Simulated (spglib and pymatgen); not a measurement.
```cif
data_C24Cr84Mo8
_chemical_formula_sum 'Cr84 Mo8 C24'
_space_group_name_H-M_alt 'Fm-3m'
_space_group_IT_number 225
_space_group_name_Hall '-F 4 2 3'
_cell_length_a 10.57537
_cell_length_b 10.57537
_cell_length_c 10.57537
_cell_angle_alpha 90.000
_cell_angle_beta 90.000
_cell_angle_gamma 90.000
loop_
_atom_site_label
_atom_site_type_symbol
_atom_site_symmetry_multiplicity
_atom_site_Wyckoff_symbol
_atom_site_fract_x
_atom_site_fract_y
_atom_site_fract_z
_atom_site_occupancy
Cr1 Cr 4 a 0.00000 0.00000 0.00000 1
Cr2 Cr 32 f 0.38386 0.38386 0.38386 1
Cr3 Cr 48 h 0.00000 0.16935 0.16935 1
Mo1 Mo 8 c 0.25000 0.25000 0.25000 1
C1 C 24 e 0.00000 0.00000 0.27576 1
```

Task: Decompose the zone-centre vibrations into irreducible representations and say which are IR or Raman active.

Result: Point group m-3m, 29 atoms in the primitive cell, 87 modes. Γ = 3A1g + A2g + 4Eg + 4T1g + 6T2g + 2A2u + 2Eu + 9T1u + 4T2u. Acoustic: T1u. IR active: 8T1u. Raman active: 3A1g + 4Eg + 6T2g. Silent: A2g + 4T1g + 2A2u + 2Eu + 4T2u. (Labels as in phonopy's character tables, standard setting.)

The structure is the DFT-relaxed one (GGA, GGA+U or r2SCAN) of Materials Project entry mp-641573. By spglib and pymatgen, symprec 0.01 Å.
